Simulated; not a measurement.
Band structure of Sr2Mg (P1, 6 atoms in the cell).

```yaml
crystal:
  lattice:
    - [4.25729, 0.00000, 0.00000]
    - [-2.12865, 3.68692, 0.00000]
    - [0.00000, 0.00000, 17.37583]
  atoms:
    - { symbol: Sr, position: [0.00133, 0.98418, 0.99828] }
    - { symbol: Sr, position: [0.33866, 0.67829, 0.79754] }
    - { symbol: Sr, position: [0.32740, 0.65827, 0.20470] }
    - { symbol: Sr, position: [0.32636, 0.66825, 0.50204] }
    - { symbol: Mg, position: [0.00605, 0.01515, 0.64953] }
    - { symbol: Mg, position: [0.00019, 0.99586, 0.34791] }
```

Computed with LDA (PW92), PAW files made with PBE (plane waves).

Settings: kpoints.mp_grid.grid = 5 5 1; hamiltonian.xc = lda; hamiltonian.pseudopotentials = {kind: paw} (the program's default PAW files); scf.occupations.method = gaussian; scf.occupations.width = 0.0147 Ry; kpoints.band_path.npoints = 8.

The starting cell comes from a database of computed structures (which also holds hypothetical and non-ambient phases and stackings), without a prior relaxation at this level. Its atoms were displaced at random from the sites of space group no. 187.

Levels in eV from the Fermi level, bands 27 to 34:
| point | 27 | 28 | 29 | 30 | 31 | 32 | 33 | 34 |
|---|---|---|---|---|---|---|---|---|
| Γ | -3.29 | -2.12 | -1.93 | -0.46 | 0.42 | 1.51 | 1.82 | 2.15 |
| M | -1.45 | -1.21 | -0.89 | -0.55 | -0.03 | 0.16 | 0.26 | 0.51 |
| K | -0.73 | -0.54 | -0.52 | -0.20 | -0.15 | 0.07 | 0.21 | 0.28 |
| A | -2.96 | -2.75 | -1.30 | -0.86 | 0.71 | 1.16 | 2.10 | 2.17 |
| L | -1.43 | -1.28 | -0.73 | -0.67 | 0.03 | 0.10 | 0.24 | 0.55 |
| H | -0.71 | -0.54 | -0.52 | -0.32 | -0.04 | 0.00 | 0.07 | 0.28 |

Bands cross the Fermi level along this path, so the cell is metallic at this level.

Keys are those of the program.
